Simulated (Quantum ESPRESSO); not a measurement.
```yaml
crystal:
  lattice:
    - [0.00000, 4.34337, 4.34337]
    - [4.34337, 0.00000, 4.34337]
    - [4.34337, 4.34337, 0.00000]
  atoms:
    - { symbol: Rb, position: [0.25000, 0.25000, 0.25000] }
    - { symbol: Rb, position: [0.75000, 0.75000, 0.75000] }
    - { symbol: Al, position: [0.50000, 0.50000, 0.50000] }
    - { symbol: Tl, position: [0.00000, 0.00000, 0.00000] }
    - { symbol: H, position: [0.29416, 0.70584, 0.70584] }
    - { symbol: H, position: [0.70584, 0.29416, 0.29416] }
    - { symbol: H, position: [0.70584, 0.29416, 0.70584] }
    - { symbol: H, position: [0.29416, 0.70584, 0.29416] }
    - { symbol: H, position: [0.70584, 0.70584, 0.29416] }
    - { symbol: H, position: [0.29416, 0.29416, 0.70584] }
```
The geometry is a computed Materials Project entry, not a measured one. It is Rb2AlTlH6 in Fm-3m; whether this form has been observed was not checked. Stability against distortions was not tested.

A lattice sum over point charges, one formal value an element (Rb +1, Al +3, Tl +1, H -1), with no Sternheimer factor, costs far less than a self-consistent run. Taken along the main axis of each site's self-consistent tensor, it gives:

| site | V along that axis, point charges (a.u.) |
|---|---|
| H (atoms 5, 6, 7, 8, 9, 10) | 0.131 |

How do the values of PBE PAW (JTH datasets; density from pw.x of a modified build of Quantum ESPRESSO, gradients reconstructed from it by a script) compare?


```
site  Vzz, PAW (a.u.)  PAW over point charges
----  ---------------  ----------------------
H               0.054                     0.4
```
  Cores are frozen. Against all-electron runs on small test molecules, this scheme's |Vzz| missed by −3 to +1 % on H.
